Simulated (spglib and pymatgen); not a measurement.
**Y(GeRh)2 in I4/mmm**

Space group I4/mmm (No. 139); a = b = 4.111 Å, c = 10.303 Å, α = β = γ = 90.00°

| atom | site | symmetry | x | y | z |
|---|---|---|---|---|---|
| Y | 2a | 4/mmm | 0.0000 | 0.0000 | 0.0000 |
| Ge | 4e | 4mm | 0.0000 | 0.0000 | 0.3780 |
| Rh | 4d | -4m2 | 0.0000 | 0.5000 | 0.2500 |

Describe the stacking of atomic layers parallel to (001) and the surface mesh of an ideal cut.

Surface mesh 4.111 Å × 4.111 Å, angle 90.0°, area 16.90 Å². The stacking repeats (up to a lateral shift) every 5.152 Å. Layers (atoms within 0.1 Å grouped), per mesh:

```tsv
layer	height (Å)	atoms	gap to next (Å)
1	0.00	Ge	1.26
2	1.26	Y	1.26
3	2.51	Ge	1.32
4	3.83	Rh2	1.32
```

Structure: Materials Project mp-4889, relaxed with DFT. (spglib and pymatgen; tolerance 0.01 Å.)
